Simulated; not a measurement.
# GeH/GeH/GeH (chair multilayer): converging the G0W0 gap

Aim: see how the G0W0 gap of GeH/GeH/GeH (chair multilayer) on PBE moves with empty bands and screening cutoff, and what each rung costs.

Main program and level: unnamed code; G0W0 on PBE, plane waves, PAW; PAW set soft_1.

## 1. Set-up

The cell holds 12 atoms: 6 Ge and 6 H. Cell: a = 4.048 Å, b = 4.048 Å, c = 50.200 Å, α = 90.0°, β = 90.0°, γ = 120.0°. Regions: layer 1 (GeH), 4 atoms (2 Ge and 2 H); layer 2 (GeH), 4 atoms (2 Ge and 2 H); layer 3 (GeH), 4 atoms (2 Ge and 2 H). Vacuum lies along c.

The structure was relaxed with PBE-D3(BJ). The runs that relaxed it are not among those shown. The Coulomb interaction is cut off across the vacuum.

## 2. 239 empty bands, screening to 28 eV

Now the one-shot GW correction: screening in the RPA, then the self-energy of the levels asked for. This step takes PAW set soft_1 files.

The input, input.yaml:

```yaml
crystal:
  lattice:
    - [4.0482442439, 0.0, 0.0]
    - [-2.024122122, 3.505882356, 0.0]
    - [0.0, 0.0, 50.2]
  atoms:
    - { symbol: Ge, position: [0.3333333333, 0.6666666667, 0.4112319098] }
    - { symbol: Ge, position: [0.6666666667, 0.3333333333, 0.3966065444] }
    - { symbol: H, position: [0.3333333333, 0.6666666667, 0.4420384565] }
    - { symbol: H, position: [0.6666666667, 0.3333333333, 0.3657228856] }
    - { symbol: Ge, position: [0.3333333333, 0.6666666667, 0.5072581093] }
    - { symbol: Ge, position: [0.6666666667, 0.3333333333, 0.4927418907] }
    - { symbol: H, position: [0.3333333333, 0.6666666667, 0.5380707984] }
    - { symbol: H, position: [0.6666666667, 0.3333333333, 0.4619292016] }
    - { symbol: Ge, position: [0.3333333333, 0.6666666667, 0.6033934556] }
    - { symbol: Ge, position: [0.6666666667, 0.3333333333, 0.5887680902] }
    - { symbol: H, position: [0.3333333333, 0.6666666667, 0.6342771144] }
    - { symbol: H, position: [0.6666666667, 0.3333333333, 0.5579615435] }
  periodic: [true, true, false]
kpoints:
  mp_grid: { grid: [3, 3, 1] }
hamiltonian:
  xc: pbe
  pseudopotentials: { kind: paw, paw: { folder: soft_1 } }
scf:
  occupations: { method: fixed }
gw:
  n_empty_bands: 239
  ecut_chi: 28
  qp_bands: [v4, c4]
  qp_kpoints: band_edges
  screening: { model: contour_deformation }
```

Command:

```
$ dft run input.yaml --threads 4 --pin off --max-ram 17510MiB --backend cpu --events-out ev --progress --plain --runs-dir out
```

Numbers of over 12 decimals in the logs are rounded to 6 here.

What it wrote:

```text
Engine: dft, x86_64-unknown-linux-gnu
Pseudopotentials: kind: paw
Pseudopotential: Ge, paw, valence charge 14, recommended cutoff 420 eV (normal), soft_1/Ge.paw
Pseudopotential: H, paw, valence charge 1, recommended cutoff 420 eV (normal), soft_1/H.paw
Functional definition: PBE
  parameter kappa = 0.804
  parameter beta = 0.066725
  exchange = pbe_x(kappa = kappa, mu = beta*pi^2/3)
  correlation = pbe_c(beta = beta)
Crystal: 12 atoms, lattice volume = 712.472 Å³
Basis set: ecut = 420 eV, 13979 PW (Γ)
Bands: 57, of which v1, the nominal top of the filled ones, is band 45 counted from 1 (44 counted from 0)
Symmetry: 12 space group operations
Space group: P-3m1 (ITA 164), of the structure as read, at distance tolerance 8.9e-5 Å
k-points: 3 of 9
Non-local potential: Ge, projectors of the file, l = 0: 2, l = 1: 2, l = 2: 3, l = 3: 1
Non-local potential: H, projectors of the file, l = 0: 2, l = 1: 1
PAW form: soft (Blöchl's): semilocal exchange-correlation on the pseudo side does not see the compensation charge
PAW one-centre angular grid: Ge, 590 points (default); XC on 64 Gauss nodes
PAW one-centre angular grid: H, 110 points (default); XC on 64 Gauss nodes
Initial density: superposition of atomic densities (neutral atoms: chi_scale 0, normalization atom)
Initial wavefunctions: pseudopotential atomic-orbital guess
Functional: x = pbe(κ = 0.804, μ = 0.219515), c = pbe(β = 0.066725)
SCF iter   1: F=—  HF=-25864.166541 eV  |F-HF|=—  |Δ(HF+E_count)|=         —  Δρ=3.06e-2  dr2=5.49e0  ethr=3.10e-3  ⟨swp⟩=6.0  Hψ=624  notcnv=0  defer=27
preconditioner: auto → Resta (q_TF=auto, 1.933 Å⁻¹)  ε∞=1.6  [insulator: Δε(μ)=0.903 eV  Ē_g=9.658 eV  n_scr=96 (ndim 8)  ℏωp=7.6 eV  f_vac=0.692  ε∞_Penn≈1.6  vacuum switching on, ρ_ref=6.8e-3 e/Å³]
SCF iter   2: F=—  HF=-25863.007192 eV  |F-HF|=—  |Δ(HF+E_count)|=    1.16e0  Δρ=1.36e-2  dr2=1.16e0  ethr=3.10e-3  ⟨swp⟩=2.3  Hψ=240  notcnv=0  defer=28
SCF iter   3: F=—  HF=-25862.773682 eV  |F-HF|=—  |Δ(HF+E_count)|=   2.34e-1  Δρ=1.83e-3  dr2=7.04e-2  ethr=1.29e-3  ⟨swp⟩=3.0  Hψ=218  notcnv=0  defer=28
SCF iter   4: F=—  HF=-25862.767637 eV  |F-HF|=—  |Δ(HF+E_count)|=   6.05e-3  Δρ=1.05e-3  dr2=3.83e-2  ethr=7.82e-5  ⟨swp⟩=4.3  Hψ=329  notcnv=0  defer=29
SCF iter   5: F=—  HF=-25862.763251 eV  |F-HF|=—  |Δ(HF+E_count)|=   4.39e-3  Δρ=4.07e-4  dr2=3.39e-3  ethr=4.25e-5  ⟨swp⟩=3.0  Hψ=184  notcnv=0  defer=29
SCF iter   6: F=—  HF=-25862.763359 eV  |F-HF|=—  |Δ(HF+E_count)|=   1.08e-4  Δρ=1.17e-4  dr2=2.97e-4  ethr=3.77e-6  ⟨swp⟩=3.7  Hψ=308  notcnv=0  defer=29
SCF iter   7: F=—  HF=-25862.763389 eV  |F-HF|=—  |Δ(HF+E_count)|=   3.01e-5  Δρ=3.14e-5  dr2=7.85e-6  ethr=3.30e-7  ⟨swp⟩=3.0  Hψ=332  notcnv=0  defer=29
SCF iter   8: F=—  HF=-25862.763396 eV  |F-HF|=—  |Δ(HF+E_count)|=   7.31e-6  Δρ=5.27e-6  dr2=1.93e-7  ethr=8.72e-9  ⟨swp⟩=2.7  Hψ=288  notcnv=0  defer=28
SCF iter   9: F=-25862.763397 eV  HF=-25862.763397 eV  |F-HF|=1.23e-8  |Δ(HF+E_count)|=   1.36e-7  Δρ=1.46e-6  dr2=1.06e-8  ethr=1.11e-10  ⟨swp⟩=16.7  Hψ=926  notcnv=0
SCF 1 converged in 9 iterations: F = -25862.763397 eV  dr2 = 1.06e-8
  greatest PAW one-centre occupation: 0.998 electrons in one spin orbital (limit 2), on the Ge atom at site 5 (counted from 0), in its partial waves of l = 2
NSCF: frozen V_eff on 3 k-points
G₀W₀ screening: q 1/3
[... further progress lines ...]
NSCF: frozen V_eff on 1 k-points
SCF converged after 9 iterations
Free energy (F): -25862.763397 eV
Harris-Foulkes:  -25862.763397 eV  (|F-HF|=1.23e-8)
Internal energy: -25862.763397 eV  (E = F + TS)
E sigma→0 (E₀):  -25862.763397 eV
Fermi energy:    -4.806619 eV
--- Per-component energies (eV) ---
  E_band       = -2011.878168
  E_kinetic    = 635.219221
  E_local      = -425682.751985  (includes V_loc(G=0)·N_el)
  E_nonlocal   = 1318.480994
  E_hartree    = 211971.838845
  E_xc         = -479.177129
  E_vxc        = -454.362458  (∫ρ·V_xc dr)
  E_paw        = -12094.026312  (= ΣΔE_a)
  E_vpaw       = -1772.129730  (= ΣTr[D̂ρ^β])
  E_aug_tail   = -0.005491  (compensation charges beyond the density's cutoff)
  E_ewald      = 198467.658462
  E_smearing   = -0.000000  (= −TS)
  E_closure    = -0.000000  (closes the sum)
  Σ components = -25862.763397   (vs F -25862.763397, Δ=0.00e0)
--- Band table (eV) ---
  k-point 0: bands = [... 41 lower, -4.8363, -4.8363, -4.8066, -4.8066, -3.9251, -3.6697, -3.5746, -0.9260 (-0.9260°), ... 8 higher]
  k-point 1: bands = [... 41 lower, -7.2043, -6.1371, -6.0754, -6.0391, -2.9533, -2.7307, -2.5794, -1.1839, ... 8 higher]
  k-point 2: bands = [... 41 lower, -7.9512, -7.9512, -7.5490, -7.5490, -1.2545, -1.0856, -1.0856, -0.6109, ... 8 higher]
  ° read free of the cell's end (the report's vacuum.weakly_bound_levels)
--- G₀W₀: contour deformation, 6 samples at zero and on the imaginary axis and 1 off it, 9 q-points, 239 empty bands' worth ---
  eigenvalues of the whole cell's RPA ε∞ on this k-mesh (on a slab, of 1 + 4πα/V) = 1.2168, 25.1810, 25.1810; static W/v taken at q = 0 is 0.137598
  gw.qp_kpoints: band_edges: 2 of 3 stored k-points solved, in 1 pass; an edge of the gap read off the rows below is read off those points alone
    valence top: of the k-points left out ik 2 came nearest to being solved in a further pass, in band 44 (counted from 1, as in the quasiparticle table): it holds the edge there only if its correction is more favourable than any solved in that band by at least 2.742 eV; those differ by 0.116 eV
    conduction bottom: of the k-points left out ik 2 came nearest to being solved in a further pass, in band 46 (counted from 1, as in the quasiparticle table): it holds the edge there only if its correction is more favourable than any solved in that band by at least 2.299 eV; those differ by 0.371 eV
    ik  band        ε_KS         Σx   Σc(E_QP)       V_xc       Z   E_QP_lin       E_QP  E_QP is
     0    42     -4.8363   -15.8981     2.2111   -13.8873  0.7050    -4.6380    -4.6359  root
     0    43     -4.8363   -15.8981     2.2111   -13.8873  0.7050    -4.6380    -4.6359  root
     0    44     -4.8066   -15.9395     2.2039   -13.9510  0.7095    -4.5936    -4.5913  root
     0    45     -4.8066   -15.9395     2.2039   -13.9510  0.7095    -4.5936    -4.5913  root
     0    46     -3.9251   -10.2392    -3.5384   -14.4942  0.7219    -3.1657    -3.2086  root
     0    47     -3.6697    -9.8818    -3.5803   -14.1454  0.7081    -2.9448    -2.9864  root
     0    48     -3.5746    -9.3540    -3.5828   -13.5180  0.7101    -2.9655    -2.9934  root
     0    49     -0.9260    -3.2564    -2.6778    -6.1144  0.7574    -0.7436    -0.7457  root
     1    42     -7.2043   -16.1054     2.9598   -13.0001  0.7022    -7.3508    -7.3498  root
     1    43     -6.1371   -15.3498     2.4543   -12.9870  0.6973    -6.0460    -6.0455  root
     1    44     -6.0754   -15.3959     2.4373   -13.0579  0.6937    -5.9766    -5.9761  root
     1    45     -6.0391   -15.4456     2.4279   -13.1332  0.6986    -5.9243    -5.9236  root
     1    46     -2.9533    -7.3722    -3.6503   -11.3677  0.7227    -2.6013    -2.6082  root
     1    47     -2.7307    -7.5326    -3.7187   -11.6395  0.7088    -2.3313    -2.3425  root
     1    48     -2.5794    -7.7766    -3.8069   -11.9920  0.7043    -2.1552    -2.1708  root
     1    49     -1.1839    -5.9199    -3.6497    -9.9097  0.7263    -0.8391    -0.8438  root
```

Wall time 12 s (4 threads of AMD EPYC 9R45, shared host); peak memory 2.1 GiB.

In the SCF lines HF is the Harris–Foulkes energy and dr2 the Hartree energy of the density residual, in eV; the loop may stop once dr2 is under the threshold and the program's other checks hold. Hψ counts applications of the Hamiltonian.

This step gave:

* bands summed: 284
* plane waves in the screening matrix: 241
* q-points in the mesh: 9
* G0W0 gap on the mesh: 1.383 eV
* k of the valence top: 0, 0, 0
* k of the conduction bottom: 0, 0, 0
* starting gap on the mesh: 0.8815 eV
* Z at the valence top: 0.7095
* Z at the conduction bottom: 0.7219
* least direct G0W0 gap on the computed points: 1.383 eV

The gap on the mesh goes from 0.88 eV to 1.38 eV, a correction of +0.50 eV. Between the two edge states, bare exchange in place of the xc potential would open the gap by 6.24 eV, and correlation takes back 5.74 eV.

## 3. 571 empty bands, screening to 50 eV

Bands and screening cutoff are moved together, since each hides the error of the other.

Changes to input.yaml since step 2:

```diff
@@ -26,5 +26,6 @@
   occupations: { method: fixed }
+  convergence: { dr2_threshold: 1.0e-10 }
 gw:
-  n_empty_bands: 239
-  ecut_chi: 28
+  n_empty_bands: 571
+  ecut_chi: 50.0
   qp_bands: [v4, c4]
```

What it wrote:

```text
[...]
Crystal: 12 atoms, lattice volume = 712.472 Å³
Basis set: ecut = 420 eV, 13979 PW (Γ)
Bands: 57, of which v1, the nominal top of the filled ones, is band 45 counted from 1 (44 counted from 0)
Symmetry: 12 space group operations
[...]
k-points: 3 of 9
[...]
SCF iter   1: F=—  HF=-25864.166541 eV  |F-HF|=—  |Δ(HF+E_count)|=         —  Δρ=3.06e-2  dr2=5.49e0  ethr=3.10e-3  ⟨swp⟩=6.0  Hψ=624  notcnv=0  defer=27
[...]
SCF iter  12: F=-25862.763397 eV  HF=-25862.763397 eV  |F-HF|=1.16e-10  |Δ(HF+E_count)|=  2.36e-10  Δρ=3.41e-8  dr2=1.05e-11  ethr=1.00e-12  ⟨swp⟩=16.3  Hψ=963  notcnv=0
SCF 1 converged in 12 iterations: F = -25862.763397 eV  dr2 = 1.05e-11
[...]
NSCF: frozen V_eff on 3 k-points
G₀W₀ screening: q 1/3
[... further progress lines ...]
[...]
SCF converged after 12 iterations
Free energy (F): -25862.763397 eV
[...]
Internal energy: -25862.763397 eV  (E = F + TS)
E sigma→0 (E₀):  -25862.763397 eV
Fermi energy:    -4.806569 eV
[...]
--- Band table (eV) ---
  k-point 0: bands = [... 41 lower, -4.8362, -4.8362, -4.8066, -4.8066, -3.9251, -3.6697, -3.5745, -0.9259 (-0.9259°), ... 8 higher]
  k-point 1: bands = [... 41 lower, -7.2043, -6.1371, -6.0753, -6.0390, -2.9532, -2.7306, -2.5793, -1.1838, ... 8 higher]
  k-point 2: bands = [... 41 lower, -7.9511, -7.9511, -7.5489, -7.5489, -1.2544, -1.0855, -1.0855, -0.6108, ... 8 higher]
  ° read free of the cell's end (the report's vacuum.weakly_bound_levels)
[...]
bands read: the sum over 616 bands ends inside a degenerate multiplet in 2 slots, whose members it reads at an even weight; the widest, k=0: bands 616 to 617 (counted from 1) at 1/2 each
[...]
0    42     -4.8362   -15.8981     1.8938   -13.8873  0.7000    -4.9539    -4.9532  root
     0    43     -4.8362   -15.8981     1.8938   -13.8873  0.7000    -4.9539    -4.9532  root
     0    44     -4.8066   -15.9395     1.8819   -13.9510  0.7044    -4.9138    -4.9132  root
     0    45     -4.8066   -15.9395     1.8819   -13.9510  0.7044    -4.9138    -4.9132  root
     0    46     -3.9251   -10.2392    -3.7260   -14.4942  0.7157    -3.3787    -3.3961  root
     0    47     -3.6697    -9.8818    -3.7723   -14.1454  0.7021    -3.1585    -3.1783  root
     0    48     -3.5745    -9.3540    -3.7770   -13.5180  0.7045    -3.1758    -3.1875  root
     0    49     -0.9259    -3.2565    -2.7513    -6.1145  0.7572    -0.8186    -0.8192  root
[...]
1    46     -2.9532    -7.3722    -3.8122   -11.3677  0.7196    -2.7682    -2.7700  root
     1    47     -2.7306    -7.5326    -3.8866   -11.6395  0.7059    -2.5072    -2.5103  root
     1    48     -2.5793    -7.7766    -3.9823   -11.9920  0.7009    -2.3422    -2.3463  root
     1    49     -1.1838    -5.9199    -3.7850    -9.9098  0.7274    -0.9769    -0.9790  root
```

Wall time 35 s (4 threads); peak memory 4.4 GiB.

This step gave:

| Quantity | Value |
| --- | --- |
| bands summed | 616 |
| plane waves in the screening matrix | 591 |
| q-points in the mesh | 9 |
| G0W0 gap on the mesh | 1.517 eV |
| k of the valence top | 0, 0, 0 |
| k of the conduction bottom | 0, 0, 0 |
| starting gap on the mesh | 0.8815 eV |
| Z at the valence top | 0.7044 |
| Z at the conduction bottom | 0.7157 |
| least direct G0W0 gap on the computed points | 1.517 eV |

Against the run with 3×3×1 mesh, 239 empty bands, screening to 28 eV, PAW set soft_1 files, the gap moves by +0.13 eV.

## 4. Side by side

Times are wall times on 4 threads of AMD EPYC 9R45, shared host, good to a factor of about two.

```
 mesh           files            frequency  bands summed  cutoff (eV)  start (eV)  G0W0 (eV)  time  host memory (GiB)
3×3×1  PAW set soft_1  contour deformation           284           28       0.881      1.383  12 s                2.1
3×3×1  PAW set soft_1  contour deformation           616           50       0.881      1.517  35 s                4.4
```

How the two edges are built up, in eV (the quasiparticle level is the starting level plus Σx plus Σc less Vxc):

```
      run               edge  start      Σx     Σc     Vxc     Z     QP
284 bands        valence top  -4.81  -15.94   2.20  -13.95  0.71  -4.59
284 bands  conduction bottom  -3.93  -10.24  -3.54  -14.49  0.72  -3.21
616 bands        valence top  -4.81  -15.94   1.88  -13.95  0.70  -4.91
616 bands  conduction bottom  -3.93  -10.24  -3.73  -14.49  0.72  -3.40
```

## 5. Results

| Quantity | Value |
| --- | --- |
| 284 bands, 28 eV | 1.383 eV |
| 616 bands, 50 eV | 1.517 eV |
| estimated limit in bands and cutoff | 1.63 eV |
| mesh and start | 3×3×1, PBE |

In words: A line in one over the bands through the two rungs gives 1.63 eV, +0.11 eV from the top rung; with two points alone it is an unchecked estimate. The rungs stand 0.25 eV (284 bands) and 0.11 eV (616 bands) from it. From 284 to 616 bands the gap moves by +0.13 eV while the time grows 3.0-fold. Σc changes by −0.32 eV at the valence top and −0.19 eV at the conduction bottom, so the levels themselves move more than the gap between them. The mesh in the plane is coarse for a sheet; gap and any exciton binding can still move on denser ones. The many-body steps are scalar-relativistic: spin-orbit coupling is not in them.

[Paths, hosts, dates, memory and timing lines, banners, echoed tables and standing remarks are left out of the program output.]

[Logs are printed without paths, hosts, clocks, repeated set-up lines and the standing remarks that a program may print on its own settings, such as how far it seeks lower states.]

[Runs of the session that timed out or met a known fault of the program may be left out.]

[Cells called generated may have been cut or substituted from an entry of the Crystallography Open Database or the Materials Project.]

[Hosts, paths, dates, database ids (printed as entryN), source tags and the programs' standing remarks are cut or masked in the printed files.]
